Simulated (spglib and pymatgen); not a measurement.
**Sm2SeOF2: a form to analyse**

A powder of Sm2SeOF2 is hexagonal.

Simulated powder pattern, Cu Kα, λ = 1.54184 Å (kinematic, ideal powder, no thermal factors, no anomalous dispersion; the 18 strongest lines at most, above 1 %, up to 2θ = 90°):

| 2θ (°) | I/Imax (%) |
|---|---|
| 7.43 | 27 |
| 12.90 | 35 |
| 27.04 | 98 |
| 30.06 | 15 |
| 30.58 | 100 |
| 32.42 | 77 |
| 32.83 | 24 |
| 35.02 | 48 |
| 35.85 | 43 |
| 40.13 | 14 |
| 42.32 | 14 |
| 46.81 | 28 |
| 47.22 | 32 |
| 47.77 | 48 |
| 48.76 | 18 |
| 53.71 | 43 |
| 55.26 | 28 |
| 69.43 | 31 |

Problem. Index the lines and give the lattice centring and cell parameters.

Solution. Centring P, a = 13.7302 Å, b = 13.7302 Å, c = 3.8498 Å, α = 90.00°, β = 90.00°, γ = 120.00°. Lines: 7.43° (1 0 -1 0), 12.90° (1 1 -2 0), 27.04° (3 1 -4 0)+(1 3 -4 0), 30.06° (4 0 -4 0), 30.58° (2 1 -3 1)+(1 2 -3 1), 32.42° (3 0 -3 1), 32.83° (2 3 -5 0)+(3 2 -5 0), 35.02° (2 2 -4 1), 35.85° (3 1 -4 1)+(1 3 -4 1), 40.13° (2 4 -6 0)+(4 2 -6 0), 42.32° (1 5 -6 0)+(5 1 -6 0), 46.81° (2 4 -6 1)+(4 2 -6 1), 47.22° (0002), 47.77° (2 5 -7 0)+(5 2 -7 0), 48.76° (1 5 -6 1)+(5 1 -6 1), 53.71° (5 2 -7 1)+(2 5 -7 1), 55.26° (3 1 -4 2)+(1 3 -4 2), 69.43° (2 5 -7 2)+(5 2 -7 2). The structure behind the pattern has space group P6₃/m (No. 176); the lines alone need not fix it.

Structure: Materials Project mp-1194932, relaxed with DFT. (spglib and pymatgen; tolerance 0.01 Å.)
